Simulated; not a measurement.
# Ta2NCl2 MXene monolayer in a perpendicular field, part 3 of 3

Aim: how the Ta2NCl2 MXene monolayer screens a field along its normal, and what the field does to its bands. A positive field points along +c.

Plane-wave DFT, r2SCAN-D4, built-in PAW.

So far. Step 8 (Single point, field 0.3 V/Å): The dipole is 0.108 e·Å. Step 9 (Response, atoms held): The induced dipole is that of a conductor 8.12 Å thick.

### 10. The same run with other settings: scf.occupations.width = 0.01

This step: plane-wave DFT, r2SCAN-D4, built-in PAW.

A run with a changed input: it repeats the earlier run at 0.05 V/Å with scf.occupations.width from 0.02585 to 0.01.

File input.yaml:

```yaml
crystal:
  lattice:
    - [3.0496806421, 0.0, 0.0]
    - [-1.524840321, 2.6411009095, 0.0]
    - [0.0, 0.0, 24.3939165193]
  atoms:
    - { symbol: Cl, position: [0.3333333333, 0.6666666667, 0.3689444453] }
    - { symbol: Ta, position: [0.6666666667, 0.3333333333, 0.4443692362] }
    - { symbol: "N", position: [0.0, 0.0, 0.5] }
    - { symbol: Ta, position: [0.3333333333, 0.6666666667, 0.5556307638] }
    - { symbol: Cl, position: [0.6666666667, 0.3333333333, 0.6310555547] }
kpoints:
  mp_grid: { grid: [18, 18, 1] }
  band_path:
    path: [[0, 0, 0], [0.5, 0, 0], [0.33333333, 0.33333333, 0], [0, 0, 0]]
    npoints: 16
hamiltonian:
  xc: r2scan
  dispersion: d4
scf:
  occupations: { method: fermi_dirac, width: 0.01 }
  convergence: { dr2_threshold: 1.0e-10 }
efield:
  axis: 3
  dipole_correction: true
  ramp_position: 0.97
  ramp_width: 0.06
  amplitude: 0.05
output:
  write_potential: true
  write_density: true
  volumetric_format: npy
```

The run is started by

```sh
$ dft run input.yaml --threads 4 --pin off --max-ram 6144MiB --backend cpu --events-out ev --progress --plain --runs-dir out
```

Numbers of over 12 decimals in the logs are rounded to 6 here.

What it wrote:

```text
[...]
Crystal: 5 atoms, lattice volume = 196.481 Å³
Basis set: ecut = 500 eV, 5045 PW (Γ), exchange–correlation on 96×96×720 points (64 copies of the dense FFT grid, shifted against one another)
Bands: 28, of which v1, the nominal top of the filled ones, is band 23 counted from 1 (22 counted from 0)
Symmetry: 6 space group operations
k-points: 37 of 324 (time reversal used)
[...]
SCF iter   1: F=—  HF=-22445.326805 eV  |F-HF|=—  |Δ(HF+E_count)|=         —  Δρ=7.54e-3  dr2=4.66e-1  dr2_τ=1.90e-1  ethr=1.77e-3  p=0.000 e·Å  D=1.55e-13 V/Å  ΔV_dip=-0.00 eV  dr2_dipole=6.70e-2  V_vac-E_F(+/−)=5.03/3.92 eV  ⟨swp⟩=9.2  Hψ=5900  notcnv=0
[...]
SCF iter  12: F=-22445.424276 eV  HF=-22445.424276 eV  |F-HF|=1.31e-10  |Δ(HF+E_count)|=  3.42e-10  Δρ=5.23e-8  dr2=5.00e-12  dr2_τ=5.26e-13  ethr=1.00e-12  p=0.018 e·Å  D=1.67e-2 V/Å  ΔV_dip=-0.41 eV  dr2_dipole=2.45e-13  V_vac-E_F(+/−)=4.03/3.33 eV  ⟨swp⟩=2.8  Hψ=2152  notcnv=0
SCF 1 converged in 12 iterations: F = -22445.424276 eV  dr2 = 5.00e-12
[...]
SCF converged after 12 iterations
Free energy (F): -22445.424276 eV
[...]
Internal energy: -22445.423765 eV  (E = F + TS)
E sigma→0 (E₀):  -22445.424020 eV
Entropy (-TS):   -0.000511 eV (-0.102 meV/atom)
Fermi energy:    3.480566 eV
Dipole field:    D = 0.016657 V/Å  (p = 0.018087 e·Å, saw-weighted, corrected)
Work function:   not extracted (applied field tilts the vacuum); planar V_es + V_field profile in the machine report
[...]
--- Band table (eV; the first three rows and the last of 37) ---
  k-point 0: bands = [... 19 lower, -0.0814, 0.4579, 2.7430, 2.7430, 3.3808, 4.3093, 4.3093, 4.9358, ... 1 higher]
  k-point 1: bands = [... 19 lower, -0.1618, 0.5463, 2.5287, 2.8268, 3.5119, 4.1945, 4.3579, 4.9973, ... 1 higher]
  k-point 2: bands = [... 19 lower, -0.3617, 0.7355, 2.1205, 3.0734, 3.6532, 3.9299, 4.4881, 5.1737, ... 1 higher]
  k-point 36: bands = [... 19 lower, -3.1282, 2.7016, 3.4772, 3.4797, 3.7067, 5.6149, 5.6169, 7.0744, ... 1 higher]
```

It took 12 s on 4 threads of Intel Xeon Platinum 8488C (Sapphire Rapids), shared host; peak memory 1 GiB; 48 s of CPU time.

Numbers from this step:

* energy at zero smearing: -22445.4240 eV
* dipole along the normal: 0.01809 e·Å

Electronic bands along the path, in eV, zero at the Fermi level:

```tsv
point	band 19	band 20	band 21	band 22	band 23	band 24	band 25	band 26
Γ	-3.56	-3.56	-3.02	-0.74	-0.74	-0.10	0.83	0.83
halfway	-4.71	-4.36	-3.13	-1.12	-0.23	0.46	0.87	1.69
M	-5.19	-4.62	-4.30	-1.22	2.02	2.48	2.59	3.28
halfway	-6.27	-6.08	-2.77	-0.58	1.04	1.59	2.35	2.70
K	-6.62	-6.61	-0.78	0.00	0.00	0.23	2.13	2.14
halfway	-5.27	-5.18	-2.19	-1.72	-0.52	0.45	1.95	2.17
Γ	-3.56	-3.56	-3.02	-0.74	-0.74	-0.10	0.83	0.83
```

```tsv
quantity	this run	earlier run	difference
dipole along the normal (e·Å)	0.01809	0.01808	1.2e-5
```

The dipole moves by under 0.5 % or 5e-5 e·Å.

Of the bands kept, 2 cross the Fermi level on this path.

### 11. A changed input

An input spoilt on purpose, to show how the run answers: it repeats the earlier run at 0.05 V/Å with efield.ramp_position from 0.97 to 0.475, and scf.max_iter set to 80.

input.yaml, as its differences from that of step 10:

```diff
@@ -20,4 +20,5 @@
 scf:
-  occupations: { method: fermi_dirac, width: 0.01 }
+  occupations: { method: fermi_dirac, width: 0.02585 }
   convergence: { dr2_threshold: 1.0e-10 }
+  max_iter: 80
 efield:
@@ -25,3 +26,3 @@
   dipole_correction: true
-  ramp_position: 0.97
+  ramp_position: 0.475
   ramp_width: 0.06
```

What it wrote:

```text
Engine: dft, x86_64-unknown-linux-gnu
Pseudopotentials: kind: paw
Pseudopotential: Cl, paw, valence charge 7, recommended cutoff 500 eV (meta_gga), Cl.paw
Pseudopotential: Ta, paw, valence charge 13, recommended cutoff 500 eV (meta_gga), Ta.paw
Pseudopotential: N, paw, valence charge 5, recommended cutoff 500 eV (meta_gga), N.paw
Functional definition: r2SCAN
  parameter k0 = 0.174
  parameter k1 = 0.065
  parameter a1 = 4.9479
  exchange = r2scan_x(k0 = k0, k1 = k1, a1 = a1)
  correlation = r2scan_c
Crystal: 5 atoms, lattice volume = 196.481 Å³
Basis set: ecut = 500 eV, 5045 PW (Γ), exchange–correlation on 96×96×720 points (64 copies of the dense FFT grid, shifted against one another)
Bands: 28, of which v1, the nominal top of the filled ones, is band 23 counted from 1 (22 counted from 0)
Symmetry: 6 space group operations
k-points: 37 of 324 (time reversal used)
Non-local potential: Cl, projectors of the file, l = 0: 2, l = 1: 2, l = 2: 2
Non-local potential: Ta, projectors of the file, l = 0: 3, l = 1: 2, l = 2: 2, l = 3: 1
Non-local potential: N, projectors of the file, l = 0: 2, l = 1: 2, l = 2: 1
PAW form: soft (Blöchl's): semilocal exchange-correlation on the pseudo side does not see the compensation charge
PAW frozen core: Cl, regenerated for the run's functional (the file was generated under x = pbe(κ = 0.804, μ = 0.219515), c = pbe(β = 0.066725))
PAW frozen core: Ta, regenerated for the run's functional (the file was generated under x = pbe(κ = 0.804, μ = 0.219515), c = pbe(β = 0.066725))
PAW frozen core: N, regenerated for the run's functional (the file was generated under x = pbe(κ = 0.804, μ = 0.219515), c = pbe(β = 0.066725))
PAW one-centre angular grid: Cl, 302 points (default); XC on 160 Gauss nodes
PAW one-centre angular grid: Ta, 590 points (default); XC on 160 Gauss nodes
PAW one-centre angular grid: N, 302 points (default); XC on 160 Gauss nodes
Initial density: superposition of atomic densities (neutral atoms: chi_scale 0, normalization atom), corrected by the library's trained network
Initial wavefunctions: pseudopotential atomic-orbital guess
Functional: x = r2scan, c = r2scan; τ floored in thin density (d = 2e-4 eV/Å³)
Error: efield: ion 2 (N) at fractional coordinate 0.5000 along the field axis lies inside the sawtooth ramp with 2 of the planes that the density is read on at each end, [0.4639, 0.5461] — the ramp must sit in vacuum (an ion there feels the fictitious reversed slope); set or move the ramp (efield.ramp_position / ramp_width) or move the geometry
```

Wall time 0.34 s (4 threads); peak memory 0.42 GiB.

The run ended with an error.

The program's message: “Error: efield: ion 2 (N) at fractional coordinate 0.5000 along the field axis lies inside the sawtooth ramp with 2 of the planes that the density is read on at each end, [0.4639, 0.5461] — the ramp mu …”

The fault put into the input: the ramp among the atoms.

### 12. Results

| Property | Result |
| --- | --- |
| gap without field | none |
| work function, upper face | 3.71 eV |
| equivalent conductor thickness, atoms held | 8.12 Å |

In words: The induced dipole equals that of a perfect conductor 8.12 Å thick, while the outer atoms lie 6.39 Å apart. There is no gap over 0.03 eV, with or without the field. The first relaxation ran with spin and lost its moment, and the later runs have none; other magnetic states were not tried. Spin-orbit coupling is left out, which matters for the bands of elements this heavy. The MXene's terminations sit over the metal atoms of its far layer; the site over carbon or nitrogen, which some compounds prefer, was not run.

[Logs are printed without paths, hosts, clocks, repeated set-up lines and the standing remarks that a program may print on its own settings, such as how far it seeks lower states.]

[Hosts, paths, dates, database ids (printed as entryN), source tags and the programs' standing remarks are cut or masked in the printed files.]

[Maps of the electrostatic potential energy from the program leave out the sawtooth potential of an applied field or a dipole correction, so their vacuum need not be flat; planar profiles and work functions include it.]
